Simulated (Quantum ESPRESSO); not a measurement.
Field gradients of Cs$_{2}$NaInH$_{6}$ from the PAW reconstruction of the field gradient on a scalar-relativistic PBE ground state (a modified build of Quantum ESPRESSO, JTH datasets). The input of pw.x:

```
&CONTROL
  calculation = 'scf'
  prefix = 'x'
  pseudo_dir = './pseudo'
  outdir = './out'
  tprnfor = .true.
/
&SYSTEM
  ibrav = 0
  nat = 10
  ntyp = 4
  ecutwfc = 60
  ecutrho = 240
  occupations = 'fixed'
  nbnd = 27
/
&ELECTRONS
  conv_thr = 1e-11
/
ATOMIC_SPECIES
Cs 132.905 Cs.GGA_PBE-JTH.UPF
Na 22.990 Na.GGA_PBE-JTH.UPF
In 114.818 In.GGA_PBE-JTH.UPF
H 1.008 H.GGA_PBE-JTH.UPF
CELL_PARAMETERS angstrom
    0.000000000000     4.427670000000     4.427670000000
    4.427670000000     0.000000000000     4.427670000000
    4.427670000000     4.427670000000     0.000000000000
ATOMIC_POSITIONS crystal
Cs     0.250000000000     0.250000000000     0.250000000000
Cs     0.750000000000     0.750000000000     0.750000000000
Na     0.500000000000     0.500000000000     0.500000000000
In    -0.000000000000     0.000000000000     0.000000000000
H      0.223020000000     0.776980000000     0.776980000000
H      0.776980000000     0.223020000000     0.223020000000
H      0.776980000000     0.223020000000     0.776980000000
H      0.223020000000     0.776980000000     0.223020000000
H      0.776980000000     0.776980000000     0.223020000000
H      0.223020000000     0.223020000000     0.776980000000
K_POINTS automatic
5 5 5 0 0 0
```
The cell comes from the Materials Project (a computed structure). It is Cs2NaInH6 in Fm-3m; whether this form has been observed was not checked. Stability against distortions was not tested.

Vzz is the sum of three terms, each taken along its main axis: the smooth valence density, the ions (nucleus and frozen core) with the augmentation charges of all other spheres, and the all-electron minus smooth density in the atom's own sphere. The split hangs on the datasets.  Cores are frozen. Against all-electron runs on small test molecules, this scheme's |Vzz| missed by −3 to +1 % on H.

```
site                         smooth valence density  ions and other spheres  own sphere  Vzz (a.u.)
---------------------------  ----------------------  ----------------------  ----------  ----------
H (atoms 5, 6, 7, 8, 9, 10)                  -0.237                   0.277  (withheld)  (withheld)
```

Q: What belongs in the gaps?

A: 
- H (atoms 5, 6, 7, 8, 9, 10), own sphere: 0.000
- H (atoms 5, 6, 7, 8, 9, 10), Vzz (a.u.): 0.041
